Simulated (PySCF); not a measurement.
Gas-phase reaction: 2 GaNH₂ → 2 GaH + 2 H + N₂

Method: PySCF energies (xtb for GFN2) plus ideal-gas RRHO corrections (1 bar). † marks an energy on the PBE0/def2-TZVP geometry and frequencies; other levels use their own. CCSD(T) freezes the core. 6-31G* has spherical d functions here. Open shells (unrestricted): H (multiplicity 2); the rest are closed-shell singlets. GFN2 has no spin-polarisation term. B3LYP is the form with VWN-RPA correlation. Ga: all electrons, no relativistic terms. GaNH₂, GaH: computed as isolated molecules; such fragments, hydroxides, amides, oligomers or adducts are transient or little studied in the gas. CCSD(T) isn't extrapolated to the basis-set limit; its ΔH°(298 K) is 594.4 kJ in def2-SVP and 657.6 kJ in def2-TZVPP. The harmonic model lacks anharmonicity and excited electronic states, which grow with temperature; levels with a mode under 35 cm⁻¹ are left out.

```json
[
 {"level": "B3LYP/def2-TZVP†", "ΔE electronic, kJ": "736", "ΔH°(298 K), kJ": "663", "ΔS°(298 K), J/K": "318", "ΔG°(1000 K), kJ": "335"},
 {"level": "CCSD(T)/def2-SVP†", "ΔE electronic, kJ": "667", "ΔH°(298 K), kJ": "594", "ΔS°(298 K), J/K": "318", "ΔG°(1000 K), kJ": "266"},
 {"level": "GFN2-xTB", "ΔE electronic, kJ": "997", "ΔH°(298 K), kJ": "923", "ΔS°(298 K), J/K": "320", "ΔG°(1000 K), kJ": "590"},
 {"level": "HF/6-31G*", "ΔE electronic, kJ": "523", "ΔH°(298 K), kJ": "445", "ΔS°(298 K), J/K": "321", "ΔG°(1000 K), kJ": "112"},
 {"level": "HF/def2-TZVP†", "ΔE electronic, kJ": "556", "ΔH°(298 K), kJ": "483", "ΔS°(298 K), J/K": "318", "ΔG°(1000 K), kJ": "154"}
]
```
ΔH° is lowest at HF/6-31G* and highest at GFN2-xTB. No reference value is set beside these.
